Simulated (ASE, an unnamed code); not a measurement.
ZrO2 (fluorite type; not the stable form at room conditions), cell Zr32O64, started from the crystal, held near 5 GPa [in the run: it stayed crystalline; mean temperature 2144 K (target 2240 K); density 5.65 g/cm³, volume +10 % from the start crystal's], 2240 K. 24 frames were taken from MD with PBE run with the unnamed code and computed both with PBE and with the machine-learned potential CHGNet 0.3.0 in ASE.

plane-wave cutoff: 420 eV
k-points: Γ only
Fermi-Dirac width: 0.193 eV
spin: not polarised; no spin-orbit coupling

The cell was prepared with CHGNet: settle: 950 steps of 1.0 fs, 2240 K, Langevin with a Berendsen-type barostat every 10 steps; hold: 300 steps, 2240 K, NVT (Langevin) at the mean cell. DFT then ran 340 Langevin steps, with the cell rescaled towards the target pressure between stages. A crystal that survives a few picoseconds in a small periodic cell needn't be the stable phase at this temperature. On the run's last frame a denser k-mesh moved the forces by 0.019 eV/Å rms, the static pressure by -0.04 GPa and the free energy by -2 meV/atom, which is about how far such values are converged. Warnings of the run: stress scf threshold loose, symmetry auto disabled.

### Question
Estimate the errors of the potential against DFT for these frames.

### Answer

```json
{
 "rms force component in DFT": "1.65 eV/Å",
 "rms force difference, CHGNet less DFT": "0.277 eV/Å",
 "relative_force_difference": "17 %",
 "slope of CHGNet against DFT forces": "1.03",
 "rms_difference_of_relative_energies": "3.6 meV/atom",
 "spread of DFT energies over the frames": "12.4 meV/atom",
 "static pressure, CHGNet less DFT": "+3.80 GPa",
 "force_difference_by_element": "O 0.244, Zr 0.333 eV/Å"
}
```
Forces are off by 17 % of their rms size. The potential was trained on another code's PBE and PBE+U relaxation paths of database crystals (MPtrj), so part of the difference is that of settings: a denser k-mesh moves the DFT forces of one frame by 0.019 eV/Å rms and its pressure by -0.04 GPa.
